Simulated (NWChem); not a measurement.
# C$_{3}$H$_{5}$BO$_{2}$; SMILES O1C(=C)CB1O

```xyz
11

C     -0.2366     2.2938     0.0000
C      0.0172     0.9905     0.0000
C      1.2325     0.0904     0.0000
B      0.0642    -0.9776     0.0000
O     -0.0788    -2.3095     0.0000
O     -0.9474    -0.0216     0.0000
H      0.5870     3.0080     0.0000
H     -1.2640     2.6622     0.0000
H      1.8642     0.1604    -0.8974
H      1.8642     0.1604     0.8974
H     -1.0030    -2.5858     0.0000
```
Atoms are numbered in this order, from 1.

Computed with NWChem. Pople sets run with spherical d functions. STO-3G and 3-21G are far too small for this property and stand as cheap habits. Geometry: optimised at PBE0/def2-SVP. GIAO values for the isolated, static molecule; σ is the absolute isotropic shielding, δ = σ(reference) − σ with the isolated reference molecule computed at the same levels (11B: boron trifluoride, 13C: tetramethylsilane, 1H: tetramethylsilane, 17O: water).

**Question.** Order these runs by computing time, cheapest first, and give rough ratios: Hartree-Fock/STO-3G; BHandHLYP/pcSseg-1; Hartree-Fock/6-31G*.

**Answer.** Hartree-Fock/STO-3G (1), Hartree-Fock/6-31G* (7), BHandHLYP/pcSseg-1 (20). Ratios are rough, from one shared machine; the cheapest took roughly 10 core-seconds. What differs between the cheapest and the dearest: δ C2 (ppm) 143.6 → 167.5; δ C3 (ppm) 23.2 → 15.7; δ B4 (ppm) 28.4 → 23.2; δ O5 (ppm) 37.7 → 109.2.
